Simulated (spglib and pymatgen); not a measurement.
```cif
data_Cs8I24K4Sc4
_chemical_formula_sum 'K4 Cs8 Sc4 I24'
_space_group_name_H-M_alt 'Fm-3m'
_space_group_IT_number 225
_space_group_name_Hall '-F 4 2 3'
_cell_length_a 12.58761
_cell_length_b 12.58761
_cell_length_c 12.58761
_cell_angle_alpha 90.000
_cell_angle_beta 90.000
_cell_angle_gamma 90.000
loop_
_atom_site_label
_atom_site_type_symbol
_atom_site_symmetry_multiplicity
_atom_site_Wyckoff_symbol
_atom_site_fract_x
_atom_site_fract_y
_atom_site_fract_z
_atom_site_occupancy
K1 K 4 b 0.50000 0.50000 0.50000 1
Cs1 Cs 8 c 0.25000 0.25000 0.25000 1
Sc1 Sc 4 a 0.00000 0.00000 0.00000 1
I1 I 24 e 0.00000 0.00000 0.23003 1
```

Task: With the formal charges Cs +1, K +1, Sc +3, I -1, give the electrostatic site potentials and the Ewald energy per formula unit.

Result: Ewald energy -64.22 eV per Cs2KScI6 (-6196 kJ/mol). Potentials: K (4b) -8.64 V, Cs (8c) -6.14 V, Sc (4a) -20.06 V, I (24e) 7.89 V (zero of potential: the cell average). This is the point-charge term alone, without repulsion, polarisation or covalency.

The structure is the DFT-relaxed one (GGA, GGA+U or r2SCAN) of Materials Project entry mp-1112710. Worked out with spglib and pymatgen to 0.01 Å.
